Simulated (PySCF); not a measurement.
Gas-phase reaction: TiCl₄ + 2 NH₂ ⇌ TiCl₄.NH₃ + NH

Computed with PySCF (xtb for GFN2) and rigid-rotor harmonic-oscillator thermochemistry at 1 bar. † marks an energy on the PBE0/def2-TZVP geometry and frequencies; other levels use their own. 6-31G* has spherical d functions here. Open shells (unrestricted): NH₂ (multiplicity 2), NH (multiplicity 3); the rest are closed-shell singlets. GFN2 has no spin-polarisation term. B3LYP is the form with VWN-RPA correlation. Adducts (TiCl₄.NH₃) have no counterpoise correction, and HF, PBE, BLYP, B3LYP and PBE0 lack dispersion. TiCl₄.NH₃: computed as isolated molecules; such fragments, hydroxides, amides, oligomers or adducts are transient or little studied in the gas.

```csv
level,"ΔH°(298 K), kJ"
B3LYP/6-31G*,[?]
GFN2-xTB,-140
PBE/def2-SVP,[?]
r2SCAN/def2-TZVP†,-107
ωB97M-V/def2-TZVP†,-130
```

Q: Some entries are withheld; supply them.

A: 
- B3LYP/6-31G*, ΔH°(298 K), kJ: -129
- PBE/def2-SVP, ΔH°(298 K), kJ: -128
